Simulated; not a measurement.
Input for the program: R-CCSD(T)/cc-pVDZ on C3H4O (SMILES C=CC=O), a point of a torsion scan.

Input for the program:
```yaml
crystal:
  periodic: [false, false, false]
  atoms:
    - {symbol: C, position_ang: [1.22767935, 0.04393425, -0.08493622]}
    - {symbol: C, position_ang: [0.04124692, -0.42951103, 0.26071019]}
    - {symbol: C, position_ang: [-1.22932675, 0.19216484, -0.15658364]}
    - {symbol: O, position_ang: [-1.60554555, 0.36015133, -1.28299719]}
    - {symbol: H, position_ang: [1.31826415, 0.87961527, -0.75912023]}
    - {symbol: H, position_ang: [2.14503798, -0.38411424, 0.28273930]}
    - {symbol: H, position_ang: [-0.06239970, -1.23910658, 0.97178933]}
    - {symbol: H, position_ang: [-1.87378579, 0.46287885, 0.70855489]}
basis:
  gaussian:
    orbitals: cc-pVDZ
magnetization: {spin_polarized: false}
correlation: {method: ccsd_t, electrons: outside_noble_gas}
scf: {lower_state_search: off}
```

The log:

```
WARN dft: RAYON_NUM_THREADS=2 ignored (pool sized by the plan → 2); use --threads N
Functional definition: HF
these checks for a lower state are left out or cut short: stability, starts, cluster_reference, orbital_swaps, neighbouring_geometries, increment
integrals: 0.05 GiB planned
694 factors; integrals over basis functions are off by at most 9.5e-4 eV
mean field: 0.13 GiB planned
mean field evaluation 1: about -5188.0835 eV, gradient 3.5e1 eV
mean field evaluation 2: about -5188.0861 eV, gradient 3.5e1 eV
mean field evaluation 4: about -5191.0365 eV, gradient 4.1e0 eV
mean field evaluation 8: about -5191.1027 eV, gradient 1.9e-1 eV
mean field -5191.10296831 eV, -190.7695154295 hartree, gradient 3.0e-6 eV, S^2 0.000000; 0 other end points of the search recorded, 0 dependent functions left out
4 core orbitals not correlated
reference -5191.10296831 eV, -190.7695154295 hartree; 11, 11 occupied and 61, 61 virtual orbitals, 694 factors
second order -15.55033622 eV of doubles, -0.00000000 eV of singles
coupled cluster: 0.20 GiB planned
cycle   1  -15.86451449 eV  change   -3.1e-1 eV  update   1.0e-1
cycle   2  -16.32613842 eV  change   -4.6e-1 eV  update   3.3e-2
cycle   3  -16.46583838 eV  change   -1.4e-1 eV  update   1.8e-2
cycle   4  -16.46075665 eV  change    5.1e-3 eV  update   4.5e-3
cycle   5  -16.46148123 eV  change   -7.2e-4 eV  update   1.9e-3
cycle   6  -16.46212213 eV  change   -6.4e-4 eV  update   5.5e-4
cycle   7  -16.46190485 eV  change    2.2e-4 eV  update   2.5e-4
cycle   8  -16.46188049 eV  change    2.4e-5 eV  update   8.4e-5
cycle   9  -16.46189490 eV  change   -1.4e-5 eV  update   4.0e-5
cycle  10  -16.46188512 eV  change    9.8e-6 eV  update   1.7e-5
perturbative correction -0.57333493 eV, -0.0210696701 hartree
Total energy: -5208.13818836 eV, -191.3955482195 hartree
Checks for a lower state left out: stability, starts, cluster_reference, orbital_swaps, neighbouring_geometries, increment
```

Self-consistency was reached.

Cost: very roughly 6 core-seconds.
